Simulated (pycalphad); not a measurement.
All values are pycalphad results on the COST 507 light-alloy database (1999) (1 atm), not direct measurements. The data set is of 1999 and partly superseded. Phase fractions are per mole of atoms. Kinetics are ignored, which matters at the lower temperatures.

**Question.** Give the equilibrium state of Mg-2.17Li-0.33Al (at.%) at 425 K.

**Answer.** hcp, fraction 0.997, with 2.0 Li, 0.18 Al at.%; ALLI, fraction 0.003, with 49.9 Li, 49.4 Al at.%.

Database names, with the compositions (at.%) that they take in these runs: ALLI: Li 50 Al 49 Mg 1.
